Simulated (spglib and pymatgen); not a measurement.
```
Zr3Bi
1.0
   -5.75753     5.75753     2.91820
    5.75753    -5.75753     2.91820
    5.75753     5.75753    -2.91820
Zr Bi
12 4
Direct
  0.95255   0.98155   0.39880
  0.44625   0.04745   0.02900
  0.58275   0.55375   0.60120
  0.01845   0.41725   0.97100
  0.32583   0.99520   0.37901
  0.05318   0.67417   0.66937
  0.61619   0.94682   0.62099
  0.00480   0.38381   0.33063
  0.12073   0.09560   0.81501
  0.69428   0.87927   0.97487
  0.28059   0.30572   0.18499
  0.90440   0.71941   0.02513
  0.18060   0.43529   0.67709
  0.49649   0.81940   0.25469
  0.75820   0.50351   0.32291
  0.56471   0.24180   0.74531
```

Task: Determine the space group and list the independent atoms.

Result: Tetragonal, point group -4, Pearson symbol tI32; the primitive cell holds 16 atoms. Sites, in one of the equivalent choices of origin:

Space group I-4 (No. 82); a = 11.515 Å, b = 11.515 Å, c = 5.836 Å, α = 90.00°, β = 90.00°, γ = 90.00°

```
atom  site  symmetry       x       y       z
----  ----  --------  ------  ------  ------
Zr      8g         1  0.3151  0.2861  0.2676
Zr      8g         1  0.0242  0.6452  0.0290
Zr      8g         1  0.0799  0.1051  0.2007
Bi      8g         1  0.5341  0.2112  0.0306
```

Coordinates from mp-1207416 of the Materials Project (computed, not measured). Worked out with spglib and pymatgen to 0.01 Å.
